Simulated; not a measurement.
DFT, PBE, plane waves, the program's default PAW files, spin-polarised: Li3PrSb2, atoms displaced (from the phase in space group 164, mp-1018779) (Li3Sb2Pr), 6 atoms, spin-polarised from a ferromagnetic start (2 μB on Pr). Basis and mesh were picked for this test and aren't claimed converged.

```
Property                                                           Result
---------------------------------------  --------------------------------
cell                                     4.61, 4.61, 7.39 Å; 90, 90, 120°
distance to the nearest atom                               2.72 to 3.24 Å
task                                                                   md
k mesh                                                              4×4×2
hamiltonian.xc                                                        pbe
kind of files                                                         paw
scf.occupations.method                                        fermi_dirac
scf.occupations.width                                             0.05 eV
output.forces                                                        true
magnetization.spin_polarized                                         true
md.timestep                                                          1 fs
md.n_steps                                                             12
md.ensemble                                                           nve
md.temperature                                                     1000 K
md.initial_velocities                                   maxwell_boltzmann
md.seed                                                                 7
binding of workers (--pin)                                            off
k-point pools (--kpoint-pools)                                          1
memory maximum (--max-ram)                                           8GiB
accuracy                                                 medium (default)
basis.precision                                            auto (default)
basis.xc_grid                                                 2 (default)
scf.mixing.preconditioner                                  auto (default)
scf.convergence.dr2_threshold                             6e-09 (default)
scf.lower_state_search                                    light (default)
k-points after symmetry (for each spin)                                20
bands at the start                                                     35
electrons                                                              52
plane waves at Γ                                                     2683
cutoff (eV)                                                           420
FFT grid                                                         32×32×50
symmetry operations                                                     1
```

One run each.

All on 4 threads. Base settings, kept where nothing else is said: scf.eigensolver.kind = auto (default), scf.mixing.algorithm = auto (default) (md.density_extrapolation not set). The settings tried:
- scf.mixing.algorithm = broyden
- md.density_extrapolation = transplant
- md.density_extrapolation = none
- scf.eigensolver.kind = davidson
- scf.mixing.algorithm = anderson
- md.density_extrapolation = second_order
- the base settings

**Question.** Which settings need the fewest SCF iterations (all cycles of the run, searches included), which the most, and do any fail to converge?

**Answer.** Fewest SCF iterations (all cycles of the run, searches included): md.density_extrapolation = second_order (99). Most among those that reach the base run's result: md.density_extrapolation = none (179); scf.mixing.algorithm = broyden (176); scf.mixing.algorithm = anderson (175). All converged.

```csv
setting,"SCF iterations (all cycles of the run, searches included)",applications of H to a band,end
md.density_extrapolation = second_order,99,323904,converged
the base settings,130,383469,converged
scf.eigensolver.kind = davidson,132,565712,converged
md.density_extrapolation = transplant,139,397350,converged
scf.mixing.algorithm = anderson,175,481364,converged
scf.mixing.algorithm = broyden,176,488078,converged
md.density_extrapolation = none,179,483297,converged
```

An iteration's cost differs between solvers, so these counts don't give the time.

Keys are those of the program.
